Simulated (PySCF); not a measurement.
SnHF2Br, SMILES [F][SnH]([F])[Br]. Atoms are numbered in the order given.

```xyz
5

Sn    -0.6915     0.2689     0.0000
F     -1.4254    -0.6728     1.5172
F     -1.4254    -0.6728    -1.5172
Br     1.7558    -0.0921     0.0000
H     -1.2215     1.8877     0.0000
```
Charge 0, spin multiplicity 1.

Coordinates come from a B3LYP-D3(BJ)/def2-SVP optimisation. The structure was generated by enumeration; whether it is a known compound was not checked. The def2 effective core potentials stand for the cores of Sn; spin–orbit coupling is left out.

These are PBE/def2-TZVP run with PySCF values and carry that method's errors.

Symmetry labels are those of the subgroup Cs that the program uses (full group Cs).

### Question
List the valence orbital energies around the gap with their symmetry. (The exact figures need the calculation; the answer reports its results.)

### Answer

| orbital | symmetry | energy (eV) |
|---|---|---|
| HOMO−7 | A' | -10.54 |
| HOMO−6 | A' | -10.24 |
| HOMO−5 | A" | -9.36 |
| HOMO−4 | A' | -9.36 |
| HOMO−3 | A" | -9.27 |
| HOMO−2 | A' | -8.87 |
| HOMO−1 | A" | -7.94 |
| HOMO | A' | -7.91 |
| LUMO | A' | -3.55 |
| LUMO+1 | A" | -1.59 |
| LUMO+2 | A' | -1.32 |
| LUMO+3 | A' | 0.53 |
